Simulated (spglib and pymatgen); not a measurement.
An unreduced description of a crystal follows.

```yaml
crystal:
  lattice:
    - [2.71585, 6.70288, 0.00000]
    - [5.43170, 6.70288, 11.78971]
    - [2.71585, 0.00000, -11.78971]
  atoms:
    - { symbol: Cu, position: [0.14809, 0.67786, 0.44089] }
    - { symbol: Cu, position: [0.39809, 0.92786, 0.19089] }
    - { symbol: Rb, position: [0.82608, 0.99987, 0.11888] }
    - { symbol: Rb, position: [0.72010, 0.60585, 0.51290] }
    - { symbol: Rb, position: [0.07608, 0.24987, 0.86888] }
    - { symbol: Rb, position: [0.47010, 0.35585, 0.76290] }
    - { symbol: S, position: [0.46344, 0.04981, 0.41824] }
    - { symbol: S, position: [0.79614, 0.34251, 0.50014] }
    - { symbol: S, position: [0.75004, 0.26321, 0.13164] }
    - { symbol: S, position: [0.08274, 0.55591, 0.21354] }
    - { symbol: S, position: [0.43814, 0.70051, 0.06894] }
    - { symbol: S, position: [0.65154, 0.98711, 0.85554] }
    - { symbol: S, position: [0.10804, 0.90521, 0.56284] }
    - { symbol: S, position: [0.89464, 0.61861, 0.77624] }
    - { symbol: V, position: [0.64809, 0.17786, 0.94089] }
    - { symbol: V, position: [0.89809, 0.42786, 0.69089] }
```

Problem. Determine the space group and list the independent atoms.

Solution. Orthorhombic, point group mmm, Pearson symbol oF64; the primitive cell holds 16 atoms. Sites, in one of the equivalent choices of origin:

Space group Fddd, origin choice 1 (No. 70); a = 5.432 Å, b = 13.406 Å, c = 23.579 Å, α = β = γ = 90.00°

```
atom  site  symmetry       x       y       z
----  ----  --------  ------  ------  ------
Rb     16g       ..2  0.0000  0.0000  0.3220
V       8b       222  0.5000  0.5000  0.5000
Cu      8a       222  0.0000  0.0000  0.0000
S      32h         1  0.2683  0.0936  0.0527
```

Coordinates from mp-15219 of the Materials Project (computed, not measured). By spglib and pymatgen, symprec 0.01 Å.
